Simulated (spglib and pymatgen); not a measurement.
## Ca₃AsBr₃ in Pm-3m

Space group Pm-3m (No. 221); a = b = c = 5.9325 Å, α = β = γ = 90.00°

```
atom  site  symmetry       x       y       z
----  ----  --------  ------  ------  ------
Ca      3d    4/mm.m  0.0000  0.0000  0.5000
As      1a      m-3m  0.0000  0.0000  0.0000
Br      3c    4/mm.m  0.0000  0.5000  0.5000
```

**Question.** Describe the stacking of atomic layers parallel to (001) and the surface mesh of an ideal cut.

**Answer.** Surface mesh 5.932 Å × 5.932 Å, angle 90.0°, area 35.19 Å². The stacking repeats (up to a lateral shift) every 5.932 Å. Layers (atoms within 0.1 Å grouped), per mesh:

```tsv
layer	height (Å)	atoms	formal charge	gap to next (Å)
1	0.00	As Br Ca2	0	2.97
2	2.97	Br2 Ca	0	2.97
```

With formal charges Ca +2, As -3, Br -1: every layer is neutral, Tasker type I (non-polar).

The structure is the DFT-relaxed one (GGA, GGA+U or r2SCAN) of Materials Project entry mp-27294. By spglib and pymatgen, symprec 0.01 Å.
